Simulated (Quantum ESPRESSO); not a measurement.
```xyz
10
Lattice="0.0000 4.7056 4.7056 4.7056 0.0000 4.7056 4.7056 4.7056 0.0000" Properties=species:S:1:pos:R:3 pbc="T T T"
K      4.7056     4.7056     4.7056
Cs     7.0584     7.0584     7.0584
Cs     2.3528     2.3528     2.3528
As     0.0000     0.0000     0.0000
F      2.0846     4.7056     4.7056
F      7.3266     4.7056     4.7056
F      4.7056     2.0846     4.7056
F      4.7056     7.3266     4.7056
F      4.7056     4.7056     2.0846
F      4.7056     4.7056     7.3266
```
The cell comes from the Materials Project (a computed structure). It is Cs2KAsF6 in Fm-3m; whether this form has been observed was not checked. Stability against distortions was not tested.

A lattice sum over point charges, one formal value an element (Cs +1, K +1, As +3, F -1), with no Sternheimer factor, costs far less than a self-consistent run. Taken along the main axis of each site's self-consistent tensor, it gives:

```tsv
site	V along that axis, point charges (a.u.)
F (atoms 5, 6, 7, 8, 9, 10)	0.083
```

Q: How do the values of a PBE PAW density (pw.x of a modified build of Quantum ESPRESSO, JTH datasets) with the all-electron reconstruction of Petrilli and co-workers compare?

A: 
```json
[
 {"site": "F", "Vzz, PAW (a.u.)": "0.760", "PAW over point charges": "9.1"}
]
```
  Cores are frozen. Against all-electron runs on small test molecules, this scheme's |Vzz| missed by −6 to +4 % (−29 % in KF) on F.
